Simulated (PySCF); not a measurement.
Gas-phase reaction: 2 BCl₃.NH₃ + N + BH₂ → 3 BCl₂NH₂ + 2 H

Computed with PySCF and rigid-rotor harmonic-oscillator thermochemistry at 1 bar. S°(298 K) at PBE0/def2-TZVP differs from the NASA 1993 table for BH₂ (+14 J/mol/K); whether the harmonic model or the table's entry is off was not settled. † marks an energy on the PBE0/def2-TZVP geometry and frequencies; other levels use their own. MP2 and CCSD(T) freeze the core. 6-31G* has spherical d functions here. Open shells (unrestricted): N (multiplicity 4), BH₂ (multiplicity 2), H (multiplicity 2); the rest are closed-shell singlets. B3LYP is the form with VWN-RPA correlation. Adducts (BCl₃.NH₃) have no counterpoise correction, and HF, PBE, BLYP, B3LYP and PBE0 lack dispersion. BCl₃.NH₃, BCl₂NH₂: computed as isolated molecules; such fragments, hydroxides, amides, oligomers or adducts are transient or little studied in the gas. MP2 isn't extrapolated to the basis-set limit; its ΔH°(298 K) is -503.0 kJ in def2-SVP and -507.7 kJ in def2-TZVPP. CCSD(T) isn't extrapolated to the basis-set limit; its ΔH°(298 K) is -459.7 kJ in def2-SVP and -462.5 kJ in def2-TZVPP. The harmonic model lacks anharmonicity and excited electronic states, which grow with temperature; levels with a mode under 35 cm⁻¹ are left out. Internal rotation in BCl₃.NH₃, BCl₂NH₂ is treated as a harmonic vibration of one conformer, which makes the entropy rough.

ΔH° and ΔS° at 298 K: B3LYP/6-31G* -494 kJ, 104 J/K; CCSD(T)/def2-SVP† -460 kJ, 102 J/K; HF/6-31G* -304 kJ, 105 J/K; MP2/def2-TZVPP† -508 kJ, 102 J/K.

Problem. With the heat capacities included, give log10 K (1 bar) at 600, 1000, 1200, 1600, 1800 K from B3LYP/6-31G*, CCSD(T)/def2-SVP†, HF/6-31G*, MP2/def2-TZVPP†.

Solution. 
| T (K) | B3LYP/6-31G* | CCSD(T)/def2-SVP† | HF/6-31G* | MP2/def2-TZVPP† |
|---|---|---|---|---|
| 600 | 48.5 | 45.5 | 32.1 | 49.7 |
| 1000 | 31.5 | 29.6 | 21.7 | 32.1 |
| 1200 | 27.3 | 25.7 | 19.1 | 27.8 |
| 1600 | 22.0 | 20.8 | 15.9 | 22.4 |
| 1800 | 20.3 | 19.2 | 14.8 | 20.5 |
